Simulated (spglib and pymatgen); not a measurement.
Space group Pm-3m (No. 221); a = b = c = 7.0343 Å, α = β = γ = 90.00°

```csv
atom,site,symmetry,x,y,z
K,3c,4/mm.m,0.0000,0.5000,0.5000
Cs,1a,m-3m,0.0000,0.0000,0.0000
```

Problem. List the spots of the zero-order Laue zone for the beam along [101].

Solution. one of each Friedel pair, out to 0.57 1/Å (kinematic intensities, thin crystal, no double diffraction; above 0.5 % of the strongest):

```tsv
hkl	g (1/Å)	d (Å)	I (%)
010	0.142	7.034	6.3
1 0 -1	0.201	4.974	4.7
1 1 -1	0.246	4.061	100
1 -1 -1	0.246	4.061	100
020	0.284	3.517	81
1 2 -1	0.348	2.872	2.8
1 -2 -1	0.348	2.872	2.8
2 0 -2	0.402	2.487	48
2 1 -2	0.426	2.345	2.1
2 -1 -2	0.426	2.345	2.1
030	0.426	2.345	2.1
1 3 -1	0.471	2.121	36
1 -3 -1	0.471	2.121	36
2 2 -2	0.492	2.031	33
2 -2 -2	0.492	2.031	33
040	0.569	1.759	25
```

Structure: Materials Project mp-1185543, relaxed with DFT. (spglib and pymatgen; tolerance 0.01 Å.)
